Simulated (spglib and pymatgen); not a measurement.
A powder of Cs$_{2}$RbTlF$_{6}$ is cubic.

Simulated powder pattern, Fe Kα, λ = 1.93735 Å (kinematic, ideal powder, no thermal factors, no anomalous dispersion; the 18 strongest lines at most, above 1 %, up to 2θ = 90°):

```tsv
2θ (°)	I/Imax (%)
19.75	14
22.85	2.2
32.53	100
38.35	5.9
40.12	1.1
46.67	32
51.14	1.8
58.04	40
61.94	3.4
68.14	20
71.73	3.2
77.55	20
86.64	7.3
```

Index the lines and give the lattice centring and cell parameters.

With 1/d² = (h² + k² + l²)/a², the values of sin²θ stand in the ratios 3 : 4 : 8 : 11 : 12 : 16 : 19 : 24 : 27 : 32 : 35 : 40 : 48. Centring F, a = 9.782 Å, b = 9.782 Å, c = 9.782 Å, α = 90.00°, β = 90.00°, γ = 90.00°. Lines: 19.75° (111), 22.85° (200), 32.53° (220), 38.35° (311), 40.12° (222), 46.67° (400), 51.14° (331), 58.04° (422), 61.94° (511)+(333), 68.14° (440), 71.73° (531), 77.55° (620), 86.64° (444). The structure behind the pattern has space group Fm-3m (No. 225); the lines alone need not fix it.

The structure is the DFT-relaxed one (GGA, GGA+U or r2SCAN) of Materials Project entry mp-989567. Analysis: spglib and pymatgen, 0.01 Å.
